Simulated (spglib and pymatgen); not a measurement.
Space group Fm-3m (No. 225); a = 10.852 Å, b = 10.852 Å, c = 10.852 Å, α = 90.00°, β = 90.00°, γ = 90.00°

| atom | site | symmetry | x | y | z |
|---|---|---|---|---|---|
| Cs | 8c | -43m | 0.2500 | 0.2500 | 0.2500 |
| Ag | 4b | m-3m | 0.5000 | 0.5000 | 0.5000 |
| Sb | 4a | m-3m | 0.0000 | 0.0000 | 0.0000 |
| Cl | 24e | 4m.m | 0.0000 | 0.0000 | 0.2464 |

Question: Generate every atomic position in the conventional cell.

Answer: 40 atoms, in fractional coordinates:

| atom | x | y | z |
|---|---|---|---|
| Cs | 0.2500 | 0.2500 | 0.2500 |
| Cs | 0.2500 | 0.2500 | 0.7500 |
| Cs | 0.2500 | 0.7500 | 0.2500 |
| Cs | 0.2500 | 0.7500 | 0.7500 |
| Cs | 0.7500 | 0.2500 | 0.2500 |
| Cs | 0.7500 | 0.2500 | 0.7500 |
| Cs | 0.7500 | 0.7500 | 0.2500 |
| Cs | 0.7500 | 0.7500 | 0.7500 |
| Ag | 0.0000 | 0.0000 | 0.5000 |
| Ag | 0.0000 | 0.5000 | 0.0000 |
| Ag | 0.5000 | 0.0000 | 0.0000 |
| Ag | 0.5000 | 0.5000 | 0.5000 |
| Sb | 0.0000 | 0.0000 | 0.0000 |
| Sb | 0.0000 | 0.5000 | 0.5000 |
| Sb | 0.5000 | 0.0000 | 0.5000 |
| Sb | 0.5000 | 0.5000 | 0.0000 |
| Cl | 0.0000 | 0.0000 | 0.2464 |
| Cl | 0.0000 | 0.0000 | 0.7536 |
| Cl | 0.0000 | 0.2464 | 0.0000 |
| Cl | 0.0000 | 0.2536 | 0.5000 |
| Cl | 0.0000 | 0.5000 | 0.2536 |
| Cl | 0.0000 | 0.5000 | 0.7464 |
| Cl | 0.0000 | 0.7464 | 0.5000 |
| Cl | 0.0000 | 0.7536 | 0.0000 |
| Cl | 0.2464 | 0.0000 | 0.0000 |
| Cl | 0.2464 | 0.5000 | 0.5000 |
| Cl | 0.2536 | 0.0000 | 0.5000 |
| Cl | 0.2536 | 0.5000 | 0.0000 |
| Cl | 0.5000 | 0.0000 | 0.2536 |
| Cl | 0.5000 | 0.0000 | 0.7464 |
| Cl | 0.5000 | 0.2464 | 0.5000 |
| Cl | 0.5000 | 0.2536 | 0.0000 |
| Cl | 0.5000 | 0.5000 | 0.2464 |
| Cl | 0.5000 | 0.5000 | 0.7536 |
| Cl | 0.5000 | 0.7464 | 0.0000 |
| Cl | 0.5000 | 0.7536 | 0.5000 |
| Cl | 0.7464 | 0.0000 | 0.5000 |
| Cl | 0.7464 | 0.5000 | 0.0000 |
| Cl | 0.7536 | 0.0000 | 0.0000 |
| Cl | 0.7536 | 0.5000 | 0.5000 |

The structure is the DFT-relaxed one (GGA, GGA+U or r2SCAN) of Materials Project entry mp-1112940. (spglib and pymatgen; tolerance 0.01 Å.)
